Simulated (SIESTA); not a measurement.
SIESTA 5.4.2, DFT, PBE, numerical atomic orbitals DZP, PseudoDojo PBE standard norm-conserving (rewritten from UPF to PSML): ZnS, long cell, atoms displaced (from the phase in space group 216, mp-10695) (S5Zn5), 10 atoms. Basis and mesh were picked for this test and aren't claimed converged.

```
Item                                                    Result
----------------------------  --------------------------------
cell                          3.81, 3.81, 19.05 Å; 60, 60, 60°
distance to the nearest atom                    2.30 to 2.33 Å
task                                                       scf
k mesh                                                   6×6×2
PAO.BasisSize                                              DZP
PAO.EnergyShift                                        0.01 Ry
MeshCutoff                                              300 Ry
ElectronicTemperature                                    300 K
MaxSCFIterations                                           200
SCF.DM.Tolerance                                        0.0001
Diag.ParallelOverK                                        true
SolutionMethod                                diagon (default)
Diag.Algorithm                    Divide-and-Conquer (default)
SCF.H.Tolerance                             0.001 eV (default)
k-points                                                    46
basis orbitals                                             160
electrons                                                  130
real-space mesh                                      36×36×180
```

Settings of this run: SCF.Mixer.Method = linear, SCF.Mixer.Weight = 0.25, SCF.Mixer.History = 6, SCF.Mix = Hamiltonian; 2 ranks.

```
iteration   FreeEng (eV)     dDmax  dHmax (eV)
---------  -------------  --------  ----------
1          -29836.308928  0.963988   35.281128
2          -29931.149298  0.533425    6.841630
3          -29933.208782  0.099241    3.011657
4          -29933.553794  0.040422    1.478055
5          -29933.622159  0.017521    0.765105
6          -29933.637698  0.008170    0.419467
7          -29933.641890  0.005708    0.242370
8          -29933.643276  0.004012    0.147427
9          -29933.643828  0.002839    0.094185
10         -29933.644080  0.002023    0.062585
11         -29933.644203  0.001451    0.043283
12         -29933.644266  0.001048    0.031225
13         -29933.644299  0.000761    0.022676
14         -29933.644316  0.000555    0.016544
15         -29933.644325  0.000406    0.012109
16         -29933.644330  0.000298    0.008883
17         -29933.644333  0.000219    0.006528
18         -29933.644334  0.000162    0.004804
19         -29933.644335  0.000120    0.003538
20         -29933.644335  0.000089    0.002608
21         -29933.644335  0.000066    0.001924
22         -29933.644336  0.000049    0.001420
23         -29933.644336  0.000036    0.001049
24         -29933.644336  0.000027    0.000775
```

It converged after 24 SCF iterations.

### Question
The cycle is slow. Which setting should be changed?

### Answer
This is not unique; one that fits is SCF.Mixer.Method = Pulay (11 SCF iterations), all else kept. The first change moves the result by: energy equal as printed, forces (largest component) 0.019 meV/Å, pressure 0.0019 GPa. Counts are of single runs.
